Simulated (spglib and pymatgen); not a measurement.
```
RbBH4
1.0
    0.00000     3.45324     3.45324
    3.45324     0.00000     3.45324
    3.45324     3.45324     0.00000
Rb B H
1 1 4
Direct
  0.00000   0.00000   0.00000
  0.50000   0.50000   0.50000
  0.39758   0.80726   0.39758
  0.39758   0.39758   0.80726
  0.39758   0.39758   0.39758
  0.80726   0.39758   0.39758
```

Task: Compute the reciprocal basis b1, b2, b3 (a_i·b_j = 2π δ_ij).

Result: rows in 1/Å:
```
-0.9098   0.9098   0.9098
 0.9098  -0.9098   0.9098
 0.9098   0.9098  -0.9098
```

Zone volume 3.012 Å⁻³.

Task: How many irreducible k-points remain of a Γ-centred 8×8×8 mesh, with time reversal?

Result: 29 of 512.

Task: Which high-symmetry points and path would a band plot use?

Result: Several could match; the one computed here: the path of Hinuma et al. (seekpath, lattice type cF2): Γ–X, X–U, K–Γ, Γ–L, L–W, W–X.

```tsv
point	k1	k2	k3
Γ	0.0000	0.0000	0.0000
X	0.5000	0.0000	0.5000
U	0.6250	0.2500	0.6250
K	0.3750	0.3750	0.7500
L	0.5000	0.5000	0.5000
W	0.5000	0.2500	0.7500
```

Structure: Materials Project mp-1219553, relaxed with DFT. Analysis: spglib and pymatgen, 0.01 Å.
